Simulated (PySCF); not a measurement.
Gas-phase reaction: 3 GaF3 + 2 N → 3 GaF + 2 NF3

Method: PySCF energies plus ideal-gas RRHO corrections (1 bar). † marks an energy on the PBE0/def2-TZVP geometry and frequencies; other levels use their own. 6-31G* has spherical d functions here. Open shells (unrestricted): N (multiplicity 4); the rest are closed-shell singlets. B3LYP is the form with VWN-RPA correlation. Ga: all electrons, no relativistic terms. The harmonic model lacks anharmonicity and excited electronic states, which grow with temperature; levels with a mode under 35 cm⁻¹ are left out.

ΔH° and ΔS° at 298 K: B3LYP/def2-TZVP† 609 kJ, 18 J/K; BLYP/def2-TZVP† 469 kJ, 18 J/K; HF/6-31G* 1356 kJ, 21 J/K.

With the heat capacities included, give log10 K (1 bar) at 500, 600, 1400, 1800, 2500 K from B3LYP/def2-TZVP†, BLYP/def2-TZVP†, HF/6-31G*.


```
T (K)  B3LYP/def2-TZVP†  BLYP/def2-TZVP†  HF/6-31G*
-----  ----------------  ---------------  ---------
500               -62.8            -48.2     -140.8
600               -52.4            -40.2     -117.3
1400              -22.8            -17.6      -50.8
1800              -18.0            -13.9      -39.8
2500              -13.3            -10.4      -29.1
```
